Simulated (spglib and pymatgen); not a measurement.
Space group R-3, hexagonal axes (No. 148); a = b = 15.4928 Å, c = 10.7272 Å, α = β = 90.00°, γ = 120.00°

```json
[
 {"atom": "Ho", "site": "18f", "symmetry": "1", "x": "0.0425", "y": "0.1549", "z": "0.3672"},
 {"atom": "Ho", "site": "3a", "symmetry": "-3.", "x": "0.0000", "y": "0.0000", "z": "0.0000"},
 {"atom": "Fe", "site": "3b", "symmetry": "-3.", "x": "0.0000", "y": "0.0000", "z": "0.5000"},
 {"atom": "I", "site": "18f", "symmetry": "1", "x": "0.1774", "y": "0.1276", "z": "0.1635"},
 {"atom": "I", "site": "18f", "symmetry": "1", "x": "0.0983", "y": "0.3519", "z": "0.1738"}
]
```

Can this crystal be polar, piezoelectric or chiral, and how many independent tensor components has it?


| Item | Result |
|---|---|
| Point group | -3 |
| Centre of inversion | yes |
| Chiral (Sohncke) group | no |
| Spontaneous polarisation | forbidden |
| Dielectric tensor | 2 independent; non-zero ε11, ε22, ε33 |
| Piezoelectric tensor | all zero |
| Elastic tensor | 7 independent; non-zero C11, C12, C13, C14, C15, C22, C23, C24, C25, C33, C44, C46, C55, C56, C66 |

(Cartesian frame: a along x, b in the xy plane; Voigt indices.)

Coordinates from mp-567566 of the Materials Project (computed, not measured). Analysis: spglib and pymatgen, 0.01 Å.
